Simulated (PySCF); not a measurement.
Gas-phase reaction: BCl3 + 2 H + N → BCl2NH2 + Cl

Energies from PySCF (xtb for GFN2), thermal terms from the rigid-rotor harmonic-oscillator model, ideal gas at 1 bar. † marks an energy on the PBE0/def2-TZVP geometry and frequencies; other levels use their own. MP2 and CCSD(T) freeze the core. 6-31G* has spherical d functions here. Open shells (unrestricted): H (multiplicity 2), N (multiplicity 4), Cl (multiplicity 2, electronic degeneracy 6); the rest are closed-shell singlets. GFN2 has no spin-polarisation term. Spin-orbit splitting is ignored; it lowers the true energy and changes the entropy of Cl. B3LYP is the form with VWN-RPA correlation. BCl2NH2: computed as isolated molecules; such fragments, hydroxides, amides, oligomers or adducts are transient or little studied in the gas. MP2 isn't extrapolated to the basis-set limit; its ΔH°(298 K) is -715.6 kJ in def2-SVP and -753.5 kJ in def2-TZVPP. CCSD(T) isn't extrapolated to the basis-set limit; its ΔH°(298 K) is -724.6 kJ in def2-SVP and -764.0 kJ in def2-TZVPP. The harmonic model lacks anharmonicity and excited electronic states, which grow with temperature; levels with a mode under 35 cm⁻¹ are left out. Internal rotation in BCl2NH2 is treated as a harmonic vibration of one conformer, which makes the entropy rough.

```json
[
 {"level": "B3LYP/6-31G*", "ΔE electronic, kJ": "-849", "ΔH°(298 K), kJ": "-792", "ΔS°(298 K), J/K": "-210", "ΔG°(1600 K), kJ": "-426"},
 {"level": "B3LYP/def2-TZVP†", "ΔE electronic, kJ": "-864", "ΔH°(298 K), kJ": "-807", "ΔS°(298 K), J/K": "-210", "ΔG°(1600 K), kJ": "-440"},
 {"level": "CCSD(T)/def2-TZVPP†", "ΔE electronic, kJ": "-822", "ΔH°(298 K), kJ": "-764", "ΔS°(298 K), J/K": "-210", "ΔG°(1600 K), kJ": "-397"},
 {"level": "GFN2-xTB", "ΔE electronic, kJ": "-1284", "ΔH°(298 K), kJ": "-1229", "ΔS°(298 K), J/K": "-211", "ΔG°(1600 K), kJ": "-860"},
 {"level": "HF/6-31G*", "ΔE electronic, kJ": "-557", "ΔH°(298 K), kJ": "-495", "ΔS°(298 K), J/K": "-211", "ΔG°(1600 K), kJ": "-126"},
 {"level": "MP2/def2-SVP†", "ΔE electronic, kJ": "-773", "ΔH°(298 K), kJ": "-716", "ΔS°(298 K), J/K": "-210", "ΔG°(1600 K), kJ": "-349"},
 {"level": "MP2/def2-TZVPP†", "ΔE electronic, kJ": "-811", "ΔH°(298 K), kJ": "-753", "ΔS°(298 K), J/K": "-210", "ΔG°(1600 K), kJ": "-387"},
 {"level": "PBE/def2-SVP", "ΔE electronic, kJ": "-850", "ΔH°(298 K), kJ": "-795", "ΔS°(298 K), J/K": "-209", "ΔG°(1600 K), kJ": "-431"},
 {"level": "PBE/def2-TZVP†", "ΔE electronic, kJ": "-855", "ΔH°(298 K), kJ": "-797", "ΔS°(298 K), J/K": "-210", "ΔG°(1600 K), kJ": "-431"},
 {"level": "r2SCAN/def2-TZVP†", "ΔE electronic, kJ": "-827", "ΔH°(298 K), kJ": "-770", "ΔS°(298 K), J/K": "-210", "ΔG°(1600 K), kJ": "-403"}
]
```
ΔH° is lowest at GFN2-xTB and highest at HF/6-31G*. No reference value is set beside these.
